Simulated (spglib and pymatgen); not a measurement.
**CsNb6I11 structure problem**

Space group P6₃22 (No. 182); a = b = 11.2785 Å, c = 12.1499 Å, α = β = 90.00°, γ = 120.00°

| atom | site | symmetry | x | y | z |
|---|---|---|---|---|---|
| Cs | 2b | 3.2 | 0.0000 | 0.0000 | 0.2500 |
| Nb | 12i | 1 | 0.3228 | 0.5178 | 0.1528 |
| I | 12i | 1 | 0.0262 | 0.3772 | 0.1586 |
| I | 6g | .2. | 0.2842 | 0.2842 | 0.0000 |
| I | 4f | 3.. | 0.6667 | 0.3333 | 0.0421 |

Primitive lattice vectors (Å):
```
11.2785   0.0000   0.0000
-5.6393   9.7675   0.0000
 0.0000   0.0000  12.1499
```

Q: Give the reciprocal lattice vectors (with 2π) and the volume of the Brillouin zone.

A: rows in 1/Å:
```
0.5571  0.3216  0.0000
0.0000  0.6433  0.0000
0.0000  0.0000  0.5171
```

Zone volume 0.1853 Å⁻³.

Q: Reduce the Γ-centred 4×4×2 Monkhorst–Pack mesh by symmetry and time reversal: how many points are left?

A: 8 of 32.

The structure is the DFT-relaxed one (GGA, GGA+U or r2SCAN) of Materials Project entry mp-570455. Worked out with spglib and pymatgen to 0.01 Å.
